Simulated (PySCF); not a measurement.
C2H4ClFSi2, SMILES F[Si@@H](Cl)C#C[SiH3].

The structure is a stationary point at PBE-D3(BJ)/def2-SVP. The structure was generated by enumeration; whether it is a known compound was not checked.

Method: PySCF 2.14.0 with PBE-D3(BJ)/def2-SVP.

Frequencies are harmonic and unscaled.

A small imaginary wavenumber (i) marks a very flat motion, where grid noise or a shallow saddle decides the sign.

Question: Give all harmonic wavenumbers and intensities. (An estimate is asked for; the answer gives what the named calculation found.)

Answer: 
| mode | ν (cm⁻¹) | IR (km/mol) | moving atoms (share of kinetic energy) |
|---|---|---|---|
| 1 | 17i | 0.0 | H 96 % |
| 2 | 57 | 0.1 | Cl 36 %, Si 24 %, C 19 %, F 14 % |
| 3 | 79 | 1.0 | C 48 %, F 20 %, Si 18 %, H 11 % |
| 4 | 184 | 4.2 | C 50 %, Cl 20 %, Si 11 %, F 10 %, H 9 % |
| 5 | 215 | 8.2 | F 43 %, C 33 %, Si 9 % |
| 6 | 255 | 8.5 | C 29 %, F 27 %, Si 21 %, Cl 15 % |
| 7 | 347 | 5.2 | C 49 %, Si 24 %, Cl 11 %, H 9 % |
| 8 | 371 | 4.6 | C 77 % |
| 9 | 449 | 36.7 | Si 66 %, C 23 % |
| 10 | 560 | 83.4 | Si 51 %, Cl 38 % |
| 11 | 651 | 38.7 | H 74 %, C 15 %, Si 10 % |
| 12 | 652 | 35.9 | H 74 %, C 16 %, Si 10 % |
| 13 | 781 | 125.5 | H 82 %, C 11 % |
| 14 | 800 | 63.1 | H 79 %, F 16 % |
| 15 | 808 | 434.3 | C 58 %, Si 31 %, H 10 % |
| 16 | 883 | 323.6 | H 74 %, Si 16 %, F 10 % |
| 17 | 902 | 24.1 | H 95 % |
| 18 | 903 | 23.7 | H 95 % |
| 19 | 906 | 130.8 | Si 36 %, F 31 %, H 30 % |
| 20 | 2160 | 7.8 | C 95 % |
| 21 | 2181 | 77.0 | H 95 % |
| 22 | 2188 | 71.4 | H 96 % |
| 23 | 2189 | 69.5 | H 96 % |
| 24 | 2241 | 87.6 | H 97 % |
